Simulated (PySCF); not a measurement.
PySCF input (BP86/def2-TZVPD):

```python
from pyscf import gto, scf, dft

mol = gto.M(
    atom='''
    Si   -1.11901069   -0.04750301   -0.00875734
    Si    1.11901069    0.04750301    0.00875734
    H    -1.90581673    1.18910976   -0.10200097
    H    -1.79955138   -1.34640597    0.07300289
    H     1.90581673   -1.18910976    0.10200097
    H     1.79955138    1.34640597   -0.07300289
    ''',
    basis='def2-tzvpd',
    charge=1,
    spin=1,
    verbose=4,
)

mf = dft.UKS(mol, xc='bp86').density_fit(auxbasis='def2-universal-jkfit')
mf.grids.level = 3
mf.conv_tol = 1e-9
mf.max_cycle = 100
mf.max_memory = 1500
mf.kernel()
if not mf.converged:
    mf = mf.newton()
    mf.kernel(mf.make_rdm1())
for _ in range(2):
    mo, _, stable, _ = mf.stability(return_status=True)
    if stable:
        break
    mf.kernel(mf.make_rdm1(mo, mf.mo_occ))
mf.analyze()
```

Output:

```
PySCF version 2.14.0

[INPUT] verbose = 4
[INPUT] num. atoms = 6
[INPUT] num. electrons = 31
[INPUT] charge = 1
[INPUT] spin (= nelec alpha-beta = 2S) = 1
[INPUT] symmetry False subgroup None
[INPUT] Mole.unit = angstrom
[INPUT] Symbol           X                Y                Z      unit          X                Y                Z       unit  Magmom
[INPUT]  1 Si    -1.119010690000  -0.047503010000  -0.008757340000 AA   -2.114623734561  -0.089767678992  -0.016548974180 Bohr   0.0
[INPUT]  2 Si     1.119010690000   0.047503010000   0.008757340000 AA    2.114623734561   0.089767678992   0.016548974180 Bohr   0.0
[INPUT]  3 H     -1.905816730000   1.189109760000  -0.102000970000 AA   -3.601471663314   2.247091778447  -0.192753897740 Bohr   0.0
[INPUT]  4 H     -1.799551380000  -1.346405970000   0.073002890000 AA   -3.400659255283  -2.544338535779   0.137955468402 Bohr   0.0
[INPUT]  5 H      1.905816730000  -1.189109760000   0.102000970000 AA    3.601471663314  -2.247091778447   0.192753897740 Bohr   0.0
[INPUT]  6 H      1.799551380000   1.346405970000  -0.073002890000 AA    3.400659255283   2.544338535779  -0.137955468402 Bohr   0.0

nuclear repulsion = 76.5755231319766
number of shells = 50
number of NR pGTOs = 182
number of NR cGTOs = 122
basis = def2-tzvpd
ecp = {}

******** <class 'pyscf.df.df_jk.DFUKS'> ********
method = DFUKS
initial guess = minao
damping factor = 0
level_shift factor = 0
DIIS = <class 'pyscf.scf.diis.CDIIS'>
diis_start_cycle = 1
diis_space = 8
diis_damp = 0
SCF conv_tol = 1e-09
SCF conv_tol_grad = None
SCF max_cycles = 100
direct_scf = False
number electrons alpha = 16  beta = 15
XC library pyscf.dft.libxc version 7.1.2
    S. Lehtola, C. Steigemann, M. J. T. Oliveira, and M. A. L. Marques,  SoftwareX 7, 1–5 (2018)
XC functionals = bp86
    A. D. Becke,  Phys. Rev. A 38, 3098 (1988)
    J. P. Perdew,  Phys. Rev. B 33, 8822 (1986)
    J. P. Perdew,  Phys. Rev. B 34, 7406–7406 (1986)
radial grids:
    Treutler-Ahlrichs [JCP 102, 346 (1995); DOI:10.1063/1.469408] (M4) radial grids

becke partition: Becke, JCP 88, 2547 (1988); DOI:10.1063/1.454033
pruning grids: <function nwchem_prune>
grids dens level: 3
symmetrized grids: False
atomic radii adjust function: <function treutler_atomic_radii_adjust>
small_rho_cutoff = 0
Set gradient conv threshold to 3.16228e-05
tot grids = 77592
init E= -581.26274426252
  alpha nocc = 16  HOMO = -0.207865629598624  LUMO = -0.115612118763021
  beta  nocc = 15  HOMO = -0.328854011679791  LUMO = -0.207865629598626

WARN: HOMO -0.207865629598624 >= LUMO -0.207865629598626
[...]
  beta  nocc = 15  HOMO = -0.517508907945844  LUMO = -0.390503974099458
  HOMO = -0.435238571618  LUMO = -0.390503974099  gap/eV = 1.21729
Extra cycle  E= -581.100800095303  delta_E= -2.91e-11  |g|= 2.44e-06  |ddm|= 1.35e-05
converged SCF energy = -581.100800095303  <S^2> = 0.75403195  2S+1 = 2.0040279
uhf_internal: lowest eigs of H = [0.34731292 0.37118534 0.37515665]
<class 'pyscf.df.df_jk.DFUKS'> wavefunction is stable in the internal stability analysis
**** SCF Summaries ****
Total Energy =                        -581.100800095303498
Nuclear Repulsion Energy =              76.575523131976610
One-electron Energy =                 -949.484932932689162
Two-electron Energy =                  291.808609705409026
Two-electron Coulomb Energy =          334.864420817531993
DFT Exchange-Correlation Energy =      -43.055811112122953
HOMO-LUMO gap [eV] =                     1.217290401520466
**** MO energy ****
                             alpha | beta                alpha | beta
MO #1   energy= -65.7069141908272  | -65.7053944234803  occ= 1 | 1
MO #2   energy= -65.7068929785369  | -65.7053732323488  occ= 1 | 1
MO #3   energy= -5.31448053711118  | -5.31273107893927  occ= 1 | 1
MO #4   energy= -5.31436779139279  | -5.31261730156815  occ= 1 | 1
MO #5   energy= -3.73136530989257  | -3.72649109778582  occ= 1 | 1
MO #6   energy= -3.7312955209275   | -3.72642281273232  occ= 1 | 1
MO #7   energy= -3.72215417410356  | -3.72120414337121  occ= 1 | 1
MO #8   energy= -3.72118570914512  | -3.72023261146787  occ= 1 | 1
MO #9   energy= -3.72044669867364  | -3.71932363273325  occ= 1 | 1
MO #10  energy= -3.72036287911492  | -3.71923975191168  occ= 1 | 1
MO #11  energy= -0.749077868214535 | -0.733667980946619 occ= 1 | 1
MO #12  energy= -0.67278478272228  | -0.66397326181476  occ= 1 | 1
MO #13  energy= -0.562450038123702 | -0.560204386119572 occ= 1 | 1
MO #14  energy= -0.539724834010432 | -0.538782793804279 occ= 1 | 1
MO #15  energy= -0.525215816088931 | -0.517508907945844 occ= 1 | 1
MO #16  energy= -0.435238571617782 | -0.390503974099458 occ= 1 | 0
MO #17  energy= -0.332063005467244 | -0.295656146910011 occ= 0 | 0
MO #18  energy= -0.253582300869007 | -0.243884290954966 occ= 0 | 0
MO #19  energy= -0.250337174297643 | -0.229746803146872 occ= 0 | 0
MO #20  energy= -0.216935059727771 | -0.206095389568706 occ= 0 | 0
MO #21  energy= -0.170556676039841 | -0.166863221735003 occ= 0 | 0
MO #22  energy= -0.166594064011406 | -0.148732427456389 occ= 0 | 0
MO #23  energy= -0.147204656073923 | -0.13060961955652  occ= 0 | 0
MO #24  energy= -0.1202368315667   | -0.100112394678847 occ= 0 | 0
MO #25  energy= -0.102291115488204 | -0.0982773286329624 occ= 0 | 0
MO #26  energy= -0.100899550038994 | -0.0967140962961065 occ= 0 | 0
MO #27  energy= -0.078456087104598 | -0.0770670324515129 occ= 0 | 0
MO #28  energy= -0.0777631115064166 | -0.0759021274187797 occ= 0 | 0
MO #29  energy= -0.0698434440940095 | -0.0603131338922172 occ= 0 | 0
MO #30  energy= -0.0394480126808467 | -0.0313010346578153 occ= 0 | 0
MO #31  energy= -0.0233651519293989 | -0.0053128003854774 occ= 0 | 0
MO #32  energy= -0.009264313926557 | -0.000545662650755319 occ= 0 | 0
MO #33  energy= -0.00546883092964225 | 0.000700482632234959 occ= 0 | 0
MO #34  energy= 0.00493903564661302 | 0.00860480087404339 occ= 0 | 0
MO #35  energy= 0.0185962813847063 | 0.0191978559079615 occ= 0 | 0
MO #36  energy= 0.0346616744804763 | 0.0357512770673382 occ= 0 | 0
MO #37  energy= 0.0397722706654541 | 0.0417580955382058 occ= 0 | 0
MO #38  energy= 0.0450157848110878 | 0.0629077227587848 occ= 0 | 0
MO #39  energy= 0.0565932270260838 | 0.0666220437952758 occ= 0 | 0
MO #40  energy= 0.0593303771072227 | 0.06679636232097   occ= 0 | 0
MO #41  energy= 0.0703700025225693 | 0.0705127794529773 occ= 0 | 0
MO #42  energy= 0.0821974002609416 | 0.086548550898998  occ= 0 | 0
MO #43  energy= 0.0943637037250326 | 0.103739271889651  occ= 0 | 0
MO #44  energy= 0.0966853558745205 | 0.106227561211237  occ= 0 | 0
MO #45  energy= 0.105993833035319  | 0.113085794519393  occ= 0 | 0
MO #46  energy= 0.112889446394218  | 0.121782744856175  occ= 0 | 0
MO #47  energy= 0.124362554850978  | 0.136902464739277  occ= 0 | 0
MO #48  energy= 0.127479172692599  | 0.136998532299537  occ= 0 | 0
MO #49  energy= 0.153087882420468  | 0.165717245969355  occ= 0 | 0
MO #50  energy= 0.158743438862097  | 0.169828570651646  occ= 0 | 0
MO #51  energy= 0.164077440125937  | 0.169962910769031  occ= 0 | 0
MO #52  energy= 0.186754824477181  | 0.189222061776551  occ= 0 | 0
MO #53  energy= 0.191406323805926  | 0.197281108326719  occ= 0 | 0
MO #54  energy= 0.196601285498693  | 0.21650084289449   occ= 0 | 0
MO #55  energy= 0.221469464368351  | 0.230807701287153  occ= 0 | 0
MO #56  energy= 0.240229245015328  | 0.242113250140302  occ= 0 | 0
MO #57  energy= 0.243646551349762  | 0.246025627543482  occ= 0 | 0
MO #58  energy= 0.256682556010201  | 0.263259680720639  occ= 0 | 0
MO #59  energy= 0.259760986645468  | 0.269176006964049  occ= 0 | 0
MO #60  energy= 0.26960296228819   | 0.272500890974613  occ= 0 | 0
MO #61  energy= 0.29653847311832   | 0.305945019913658  occ= 0 | 0
MO #62  energy= 0.319052873954028  | 0.319931757368472  occ= 0 | 0
MO #63  energy= 0.361642099911982  | 0.368600864135278  occ= 0 | 0
MO #64  energy= 0.400562744648823  | 0.41683721512096   occ= 0 | 0
MO #65  energy= 0.453755261628264  | 0.46262518284912   occ= 0 | 0
MO #66  energy= 0.454873144266963  | 0.463678535114315  occ= 0 | 0
MO #67  energy= 0.499422625126392  | 0.510170413839797  occ= 0 | 0
MO #68  energy= 0.569226979230177  | 0.573299376903265  occ= 0 | 0
MO #69  energy= 0.637060455287338  | 0.654932174368422  occ= 0 | 0
MO #70  energy= 0.665081041549714  | 0.686422216892526  occ= 0 | 0
MO #71  energy= 0.692193424300607  | 0.700752710439094  occ= 0 | 0
MO #72  energy= 0.700262992747777  | 0.715837847936648  occ= 0 | 0
MO #73  energy= 0.725042377641469  | 0.75810685723348   occ= 0 | 0
MO #74  energy= 0.753448373475644  | 0.774086459165781  occ= 0 | 0
MO #75  energy= 0.785841358720752  | 0.804544988465773  occ= 0 | 0
MO #76  energy= 0.800371273097036  | 0.823134760993714  occ= 0 | 0
MO #77  energy= 0.809372052058654  | 0.835607897813675  occ= 0 | 0
MO #78  energy= 0.835820405452982  | 0.848559555342411  occ= 0 | 0
MO #79  energy= 0.837697027017423  | 0.855053907837683  occ= 0 | 0
MO #80  energy= 0.850176394576914  | 0.856567876194428  occ= 0 | 0
MO #81  energy= 0.855333066958448  | 0.858011322658325  occ= 0 | 0
MO #82  energy= 0.871940804220129  | 0.880958548208417  occ= 0 | 0
MO #83  energy= 0.883110313167688  | 0.911724263580078  occ= 0 | 0
MO #84  energy= 0.917916117842572  | 0.929445294094025  occ= 0 | 0
MO #85  energy= 0.919426251758846  | 0.939236215837555  occ= 0 | 0
MO #86  energy= 0.9233490086576    | 0.947596702661517  occ= 0 | 0
MO #87  energy= 0.928736789368079  | 0.953415877863161  occ= 0 | 0
MO #88  energy= 0.941858869356039  | 0.969651298855835  occ= 0 | 0
MO #89  energy= 1.0279963278629    | 1.05259670536405   occ= 0 | 0
MO #90  energy= 1.0291874799181    | 1.06223038429673   occ= 0 | 0
MO #91  energy= 1.07269742042482   | 1.07885720776506   occ= 0 | 0
MO #92  energy= 1.19293822948602   | 1.19878394107866   occ= 0 | 0
MO #93  energy= 1.23119111430344   | 1.23629923590981   occ= 0 | 0
MO #94  energy= 1.27139811210779   | 1.27573130550555   occ= 0 | 0
MO #95  energy= 1.28512862862545   | 1.29041787817276   occ= 0 | 0
MO #96  energy= 1.36151587211255   | 1.39293703269688   occ= 0 | 0
MO #97  energy= 1.44144031628731   | 1.4431962078863    occ= 0 | 0
MO #98  energy= 1.53342663682918   | 1.54088713437963   occ= 0 | 0
MO #99  energy= 1.58372797701358   | 1.58974313796058   occ= 0 | 0
MO #100 energy= 1.58951097332855   | 1.59112143282062   occ= 0 | 0
MO #101 energy= 1.61215471852682   | 1.61542102563316   occ= 0 | 0
MO #102 energy= 1.62629564414337   | 1.63045784404715   occ= 0 | 0
MO #103 energy= 1.65757691093027   | 1.66515980059784   occ= 0 | 0
MO #104 energy= 1.70384753320493   | 1.70918482427986   occ= 0 | 0
[...]
```
